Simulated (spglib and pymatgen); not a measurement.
A powder of Zn$_{7}$Sb$_{8}$Ru$_{9}$ is cubic.

Simulated powder pattern, Mo Kα, λ = 0.71073 Å (kinematic, ideal powder, no thermal factors, no anomalous dispersion; the 18 strongest lines at most, above 1 %, up to 2θ = 45°):

| 2θ (°) | I/Imax (%) |
|---|---|
| 5.87 | 5.7 |
| 11.26 | 13 |
| 11.76 | 4.8 |
| 13.59 | 11 |
| 14.82 | 13 |
| 17.69 | 16 |
| 19.27 | 100 |
| 24.39 | 2.9 |
| 26.27 | 4.9 |
| 27.38 | 17 |
| 28.03 | 5.2 |
| 29.69 | 4.6 |
| 32.79 | 3.9 |
| 33.70 | 31 |
| 34.24 | 2.9 |
| 35.64 | 7.8 |
| 39.11 | 8.8 |
| 43.95 | 11 |

Question: Assign Miller indices and find the cell.

Answer: Centring F, a = b = c = 12.012 Å, α = β = γ = 90.00°. Lines: 5.87° (111), 11.26° (311), 11.76° (222), 13.59° (400), 14.82° (331), 17.69° (511)+(333), 19.27° (440), 24.39° (711)+(551), 26.27° (553)+(731), 27.38° (800), 28.03° (733), 29.69° (555)+(751), 32.79° (931), 33.70° (844), 34.24° (771)+(933), 35.64° (951)+(773), 39.11° (880), 43.95° (12 4 0). The structure behind the pattern has space group Fm-3m (No. 225); the lines alone need not fix it.

Coordinates from mp-981247 of the Materials Project (computed, not measured). (spglib and pymatgen; tolerance 0.01 Å.)
